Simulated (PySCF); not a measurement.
Gas-phase reaction: 4 (CH₃)₃Si + SiH₂ → 5 SiH₄ + 3 C₄H₆ (butadiene)

Energies from PySCF (xtb for GFN2), thermal terms from the rigid-rotor harmonic-oscillator model, ideal gas at 1 bar. † marks an energy on the PBE0/def2-TZVP geometry and frequencies; other levels use their own. 6-31G* has spherical d functions here. Open shells (unrestricted): (CH₃)₃Si (multiplicity 2); the rest are closed-shell singlets. GFN2 has no spin-polarisation term. (CH₃)₃Si: computed as isolated molecules; such fragments, hydroxides, amides, oligomers or adducts are transient or little studied in the gas. The harmonic model lacks anharmonicity and excited electronic states, which grow with temperature; levels with a mode under 35 cm⁻¹ are left out. Internal rotation in (CH₃)₃Si, C₄H₆ (butadiene) is treated as a harmonic vibration of one conformer, which makes the entropy rough.

ΔH° and ΔS° at 298 K: GFN2-xTB -587 kJ, 277 J/K; HF/6-31G* 128 kJ, 303 J/K; M06-2X/def2-TZVP† 179 kJ, 296 J/K; PBE/def2-TZVP† 152 kJ, 296 J/K.

Question: With the heat capacities included, give log10 K (1 bar) at 800, 1000, 1400, 2000, 2500 K from GFN2-xTB, HF/6-31G*, M06-2X/def2-TZVP†, PBE/def2-TZVP†.

Answer: 
```
T (K)  GFN2-xTB  HF/6-31G*  M06-2X/def2-TZVP†  PBE/def2-TZVP†
-----  --------  ---------  -----------------  --------------
800        52.7        6.7                3.0             4.8
1000       45.1        8.1                5.1             6.5
1400       36.3        9.6                7.4             8.4
2000       29.7       10.7                9.0             9.7
2500       26.5       11.0                9.6            10.2
```
